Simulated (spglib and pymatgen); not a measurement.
Space group Pnma (No. 62); a = 4.8204 Å, b = 4.8080 Å, c = 3.7418 Å, α = 90.00°, β = 90.00°, γ = 90.00°

| atom | site | symmetry | x | y | z |
|---|---|---|---|---|---|
| Fe | 4c | .m. | 0.0196 | 0.2500 | 0.8760 |
| B | 8d | 1 | 0.1609 | 0.0693 | 0.3934 |

In the conventional cell, repeated periodically, the B atom at (0.1609, 0.0693, 0.3934) of the first cell is removed; no atom relaxes.

What space group results, and how do the sites split?

Triclinic, point group 1 (order 1, from 8), Pearson symbol aP11. Geometry alone; nothing is said of energy. Sites in one of the equivalent settings:

Space group P1 (No. 1); a = 3.742 Å, b = 4.808 Å, c = 4.820 Å, α = β = γ = 90.00°

```csv
atom,site,symmetry,x,y,z
Fe,1a,1,0.6240,0.2500,0.5196
Fe,1a,1,0.3759,0.7500,0.4804
Fe,1a,1,0.1240,0.7500,0.9804
Fe,1a,1,0.8759,0.2500,0.0196
B,1a,1,0.8934,0.9307,0.3391
B,1a,1,0.1066,0.0693,0.6609
B,1a,1,0.3934,0.0693,0.1609
B,1a,1,0.6066,0.5693,0.8391
B,1a,1,0.3934,0.4307,0.1609
B,1a,1,0.1066,0.4307,0.6609
B,1a,1,0.8934,0.5693,0.3391
```

Structure: Materials Project mp-1101938, relaxed with DFT. Analysis: spglib and pymatgen, 0.01 Å.
